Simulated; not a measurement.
Band structure of LiAg3 (P1, 4 atoms in the cell).

```
CELL_PARAMETERS angstrom
     -2.02192     2.02192     4.05030
      2.02192    -2.02192     4.05030
      2.02192     2.02192    -4.05030
ATOMIC_POSITIONS crystal
  Li 0.00600 0.00101 0.98997
  Ag 0.74978 0.25491 0.51020
  Ag 0.24289 0.75955 0.50727
  Ag 0.50133 0.48453 0.99255
```

Method: PBEsol, PAW files made with PBE (plane waves).

Settings: kpoints.mp_grid.grid = 5 5 6; hamiltonian.xc = pbesol; hamiltonian.pseudopotentials = {kind: paw} (the program's default PAW files); scf.occupations.method = gaussian; scf.occupations.width = 0.02 Ry; kpoints.band_path.npoints = 8.

The starting cell comes from a database of computed structures (which also holds hypothetical and non-ambient phases and stackings), without a prior relaxation at this level. Its atoms were displaced at random from the sites of space group no. 139.

Levels in eV from the Fermi level, bands 27 to 34:
| point | 27 | 28 | 29 | 30 | 31 | 32 | 33 | 34 |
|---|---|---|---|---|---|---|---|---|
| Γ | -3.34 | -3.29 | -2.69 | 1.61 | 5.24 | 5.27 | 5.62 | 5.70 |
| X | -3.23 | -3.04 | -1.21 | -0.43 | -0.37 | -0.34 | 2.94 | 4.72 |
| Y | -3.31 | -3.24 | -1.44 | -1.38 | -0.30 | -0.18 | 4.70 | 5.67 |
| S | -3.62 | -3.13 | -2.44 | -2.09 | -1.25 | 4.08 | 6.92 | 7.31 |
| Z | -3.09 | -3.08 | -3.04 | -2.69 | 1.63 | 1.65 | 6.01 | 7.79 |
| S1 | -3.62 | -3.13 | -2.44 | -2.09 | -1.25 | 4.08 | 6.92 | 7.31 |
| N | -3.69 | -3.11 | -3.05 | -2.37 | 2.15 | 2.53 | 6.02 | 6.62 |
| P | -3.52 | -3.21 | -1.38 | -0.42 | -0.40 | -0.18 | 4.74 | 4.76 |
| Y1 | -3.31 | -3.23 | -1.43 | -1.39 | -0.29 | -0.18 | 4.70 | 5.67 |

Bands cross the Fermi level along this path, so the cell is metallic at this level.

Keys are those of the program.
